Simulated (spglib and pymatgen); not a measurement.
# RbHfF5: one structure

```
CELL_PARAMETERS angstrom
      6.63798    -3.93629     0.00000
      6.63798     3.93629     0.00000
      0.00000     0.00000     7.86925
ATOMIC_POSITIONS crystal
  Rb 0.79576 0.79576 0.50000
  Rb 0.20424 0.20424 0.50000
  Rb 0.70424 0.70424 0.00000
  Rb 0.29576 0.29576 0.00000
  Hf 0.33772 0.66228 0.66167
  Hf 0.66228 0.33772 0.33833
  Hf 0.16228 0.83772 0.16167
  Hf 0.83772 0.16228 0.83833
  F  0.08773 0.08773 0.00000
  F  0.91227 0.91227 0.00000
  F  0.41227 0.41227 0.50000
  F  0.58773 0.58773 0.50000
  F  0.70977 0.29023 0.06418
  F  0.29023 0.70977 0.93582
  F  0.79023 0.20977 0.56418
  F  0.20977 0.79023 0.43582
  F  0.14149 0.57009 0.71083
  F  0.85851 0.42991 0.28917
  F  0.35851 0.92991 0.21083
  F  0.64149 0.07009 0.78917
  F  0.57009 0.14149 0.28917
  F  0.42991 0.85851 0.71083
  F  0.92991 0.35851 0.78917
  F  0.07009 0.64149 0.21083
  F  0.56292 0.43708 0.79052
  F  0.43708 0.56292 0.20948
  F  0.93708 0.06292 0.29052
  F  0.06292 0.93708 0.70948
```

Task: Determine the space group and list the independent atoms.

Result: Orthorhombic, point group mmm, Pearson symbol oS56; the primitive cell holds 28 atoms. Sites, in one of the equivalent choices of origin:

Space group Cmce (No. 64); a = 13.276 Å, b = 7.873 Å, c = 7.869 Å, α = 90.00°, β = 90.00°, γ = 90.00°

```
atom  site  symmetry       x       y       z
----  ----  --------  ------  ------  ------
Rb      8d       2..  0.2958  0.0000  0.0000
Hf      8f       m..  0.0000  0.3377  0.3383
F       8d       2..  0.0877  0.0000  0.0000
F       8f       m..  0.0000  0.2902  0.0642
F      16g         1  0.1442  0.2857  0.2892
F       8f       m..  0.0000  0.0629  0.2905
```

Structure: Materials Project mp-30320, relaxed with DFT. Analysis: spglib and pymatgen, 0.01 Å.
